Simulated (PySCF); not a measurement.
Gas-phase reaction: TiCl3OH + HOCl = TiO2 + H2 + 4 Cl

Energies from PySCF, thermal terms from the rigid-rotor harmonic-oscillator model, ideal gas at 1 bar. † marks an energy on the PBE0/def2-TZVP geometry and frequencies; other levels use their own. MP2 freezes the core. 6-31G* has spherical d functions here. Open shells (unrestricted): Cl (multiplicity 2); the rest are closed-shell singlets. Spin-orbit splitting is ignored; it lowers the true energy and changes the entropy of Cl. TiCl3OH: computed as isolated molecules; such fragments, hydroxides, amides, oligomers or adducts are transient or little studied in the gas. MP2 isn't extrapolated to the basis-set limit. Warning, point group unlike the PBE0 one: TiCl3OH (HF/6-31G*).

MP2/def2-SVP† gives ΔH°(298 K) = 1003 kJ.

### Question
What do ωB97X-V/def2-TZVP†, HF/6-31G*, r2SCAN/def2-TZVP† give?

### Answer
ωB97X-V/def2-TZVP†: 1177 kJ; HF/6-31G*: 854 kJ; r2SCAN/def2-TZVP†: 1194 kJ. For scale, ΔH°(298 K) is 1003 kJ at this level, 1198 kJ at ωB97M-V/def2-TZVP†, and runs from 854 to 1470 kJ over the 19 levels computed.
